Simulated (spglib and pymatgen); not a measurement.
```xyz
5
Lattice="-1.9615 1.9615 5.9976 1.9615 -1.9615 5.9976 1.9615 1.9615 -5.9976" Properties=species:S:1:pos:R:3 pbc="T T T"
Sr     0.0000     0.0000     0.0000
P      0.0000     0.0000     7.7061
P      0.0000     0.0000     4.2891
Rh     1.9615     0.0000     2.9988
Rh     0.0000     1.9615     2.9988
```

What is the symmetry of this crystal? Give space group, standard cell and sites.

Tetragonal, point group 4/mmm, Pearson symbol tI10; the primitive cell holds 5 atoms. Sites, in one of the equivalent choices of origin:

Space group I4/mmm (No. 139); a = 3.9229 Å, b = 3.9229 Å, c = 11.9952 Å, α = 90.00°, β = 90.00°, γ = 90.00°

| atom | site | symmetry | x | y | z |
|---|---|---|---|---|---|
| Sr | 2a | 4/mmm | 0.0000 | 0.0000 | 0.0000 |
| P | 4e | 4mm | 0.0000 | 0.0000 | 0.3576 |
| Rh | 4d | -4m2 | 0.0000 | 0.5000 | 0.2500 |

Coordinates from mp-8581 of the Materials Project (computed, not measured). Worked out with spglib and pymatgen to 0.01 Å.
